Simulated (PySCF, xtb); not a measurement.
Si(F)2(Br)(Me) (CH3BrF2Si), SMILES C[Si](F)(Br)F.

Harmonic wavenumbers (cm⁻¹) from GFN2-xTB (xtb) at its own minimum, in rising order: 73, 131, 146, 193, 206, 251, 445, 752, 818, 838, 896, 907, 1387, 1457, 1460, 3035, 3036, 3043.

What does PySCF with r2SCAN-D4/def2-SVP give at its own minimum? (Estimate from the structure and the level; the computed values follow.)

138, 163, 185, 234, 249, 321, 445, 721, 777, 796, 906, 969, 1270, 1417, 1422, 3048, 3157, 3165. Paired by order, the mean absolute difference is 52 cm⁻¹ and the zero-point energies are 27.3 and 27.7 kcal/mol.
